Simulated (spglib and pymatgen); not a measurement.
## KNb4AsO13: one structure

```
CELL_PARAMETERS angstrom
      5.33678    -5.25090     0.00000
      5.33678     5.25090     0.00000
      0.00000     0.00000    10.19736
ATOMIC_POSITIONS crystal
  K  0.44010 0.55990 0.55990
  K  0.55990 0.44010 0.05990
  Nb 0.55640 0.10260 0.74930
  Nb 0.44360 0.89740 0.24930
  Nb 0.89740 0.44360 0.74930
  Nb 0.10260 0.55640 0.24930
  Nb 0.17370 0.17230 0.49940
  Nb 0.82630 0.82770 0.99940
  Nb 0.82770 0.82630 0.49940
  Nb 0.17230 0.17370 0.99940
  As 0.16310 0.83690 0.75120
  As 0.83690 0.16310 0.25120
  O  0.65950 0.34050 0.75020
  O  0.34050 0.65950 0.25020
  O  0.38790 0.86990 0.74860
  O  0.61210 0.13010 0.24860
  O  0.13010 0.61210 0.74860
  O  0.86990 0.38790 0.24860
  O  0.79760 0.63960 0.61480
  O  0.20240 0.36040 0.11480
  O  0.36040 0.20240 0.61480
  O  0.63960 0.79760 0.11480
  O  0.63860 0.79860 0.38630
  O  0.36140 0.20140 0.88630
  O  0.20140 0.36140 0.38630
  O  0.79860 0.63860 0.88630
  O  0.06860 0.93140 0.61070
  O  0.93140 0.06860 0.11070
  O  0.93220 0.06780 0.39010
  O  0.06780 0.93220 0.89010
  O  0.69290 0.00790 0.61120
  O  0.30710 0.99210 0.11120
  O  0.99210 0.30710 0.61120
  O  0.00790 0.69290 0.11120
  O  0.00920 0.69300 0.38930
  O  0.99080 0.30700 0.88930
  O  0.30700 0.99080 0.38930
  O  0.69300 0.00920 0.88930
```

Q: What is the symmetry of this crystal? Give space group, standard cell and sites.

A: Orthorhombic, point group mm2, Pearson symbol oS76; the primitive cell holds 38 atoms. Sites, in one of the equivalent choices of origin:

Space group Cmc2₁ (No. 36); a = 10.6736 Å, b = 10.5018 Å, c = 10.1974 Å, α = 90.00°, β = 90.00°, γ = 90.00°

```csv
atom,site,symmetry,x,y,z
K,4a,m..,0.0000,0.4401,0.4401
Nb,8b,1,0.3295,0.2269,0.2507
Nb,8b,1,0.1730,0.0007,0.5006
As,4a,m..,0.0000,0.1631,0.2488
O,4a,m..,0.0000,0.6595,0.2498
O,8b,1,0.1289,0.2590,0.2514
O,8b,1,0.2814,0.0790,0.3852
O,8b,1,0.2814,0.0800,0.1137
O,4a,m..,0.0000,0.0686,0.3893
O,4a,m..,0.0000,0.0678,0.1099
O,8b,1,0.3504,0.3425,0.3888
O,8b,1,0.3511,0.3419,0.1107
```

Coordinates from mp-1223401 of the Materials Project (computed, not measured). (spglib and pymatgen; tolerance 0.01 Å.)
